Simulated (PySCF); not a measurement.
Ga(F)2(Me)(OH2) (CH5F2GaO), SMILES O.[F][Ga]([CH3])[F] (of its parts, which are bonded in the computed structure), neutral, multiplicity 1.

Coordinates come from a B3LYP-D3(BJ)/def2-SVP optimisation. The structure was generated by enumeration; whether it is a known compound was not checked.

Calculation: B3LYP-D3(BJ)/def2-SVP in PySCF 2.14.0.

Frequencies are harmonic and unscaled.

| mode | ν (cm⁻¹) | IR (km/mol) | moving atoms (share of kinetic energy) |
|---|---|---|---|
| 1 | 55 | 0.1 | H 98 % |
| 2 | 97 | 0.0 | F 40 %, O 32 %, H 17 %, Ga 10 % |
| 3 | 117 | 5.6 | O 35 %, C 27 %, H 22 %, Ga 10 % |
| 4 | 148 | 1.2 | F 35 %, C 30 %, H 21 %, Ga 12 % |
| 5 | 202 | 54.4 | F 61 %, Ga 24 % |
| 6 | 202 | 76.2 | F 70 %, Ga 18 % |
| 7 | 321 | 19.1 | O 75 %, Ga 16 % |
| 8 | 336 | 74.3 | H 97 % |
| 9 | 568 | 18.0 | C 58 %, F 20 %, H 18 % |
| 10 | 631 | 24.8 | H 43 %, F 43 % |
| 11 | 631 | 210.2 | H 51 %, F 31 %, O 13 % |
| 12 | 683 | 122.9 | F 36 %, H 33 %, Ga 21 % |
| 13 | 694 | 33.7 | H 46 %, F 35 %, Ga 14 % |
| 14 | 743 | 87.3 | H 80 %, C 17 % |
| 15 | 763 | 64.9 | H 77 %, C 16 % |
| 16 | 1228 | 5.4 | H 80 %, C 20 % |
| 17 | 1433 | 1.7 | H 95 % |
| 18 | 1434 | 2.3 | H 96 % |
| 19 | 1622 | 73.6 | H 93 % |
| 20 | 3047 | 2.8 | H 97 % |
| 21 | 3146 | 2.3 | H 91 %, C 9 % |
| 22 | 3153 | 3.1 | H 90 %, C 10 % |
| 23 | 3698 | 68.2 | H 96 % |
| 24 | 3778 | 161.7 | H 93 % |
